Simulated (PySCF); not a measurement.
Computed IR spectrum (relative IR intensity) of a molecule C2H3BF2O. Geometry optimised at PBE-D3(BJ)/def2-SVP. The values are those of a single conformer. Method: PySCF with PBE-D3(BJ)/def2-SVP. Frequencies are harmonic and unscaled.

| ν (cm⁻¹) | relative intensity |
|---|---|
| 622 | 4.4 |
| 865 | 6.9 |
| 928 | 17 |
| 1010 | 2.6 |
| 1103 | 13 |
| 1118 | 5.0 |
| 1149 | 12 |
| 1158 | 15 |
| 1267 | 11 |
| 1356 | 2.5 |
| 1417 | 12 |
| 1507 | 100 |
| 2992 | 6.9 |
| 2998 | 5.0 |
| 3072 | 4.0 |

Pick the molecule that these values belong to.
A) CC(=O)B(F)F
B) O=CB(F)CF
C) FB1OC[C@H]1F
D) C=COB(F)F

C, FB1OC[C@H]1F
